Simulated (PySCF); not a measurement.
Gas-phase reaction: 3 Se(CH3)2 = 3 H2Se + 2 C3H6 (propylene)

Energies from PySCF, thermal terms from the rigid-rotor harmonic-oscillator model, ideal gas at 1 bar. † marks an energy on the PBE0/def2-TZVP geometry and frequencies; other levels use their own. MP2 freezes the core. 6-31G* has spherical d functions here. All species are closed-shell singlets. B3LYP is the form with VWN-RPA correlation. Se: all electrons, no relativistic terms. MP2 isn't extrapolated to the basis-set limit.

```csv
level,"ΔH°(298 K), kJ"
B3LYP/def2-TZVP†,87
HF/6-31G*,90
MP2/def2-SVP†,___
MP2/def2-TZVPP†,157
PBE0/def2-SVP†,___
r2SCAN/def2-TZVP†,___
LDA/def2-TZVP†,159
```

Task: Some entries are withheld; supply them.

Result: 
- MP2/def2-SVP†, ΔH°(298 K), kJ: 80
- PBE0/def2-SVP†, ΔH°(298 K), kJ: 115
- r2SCAN/def2-TZVP†, ΔH°(298 K), kJ: 131
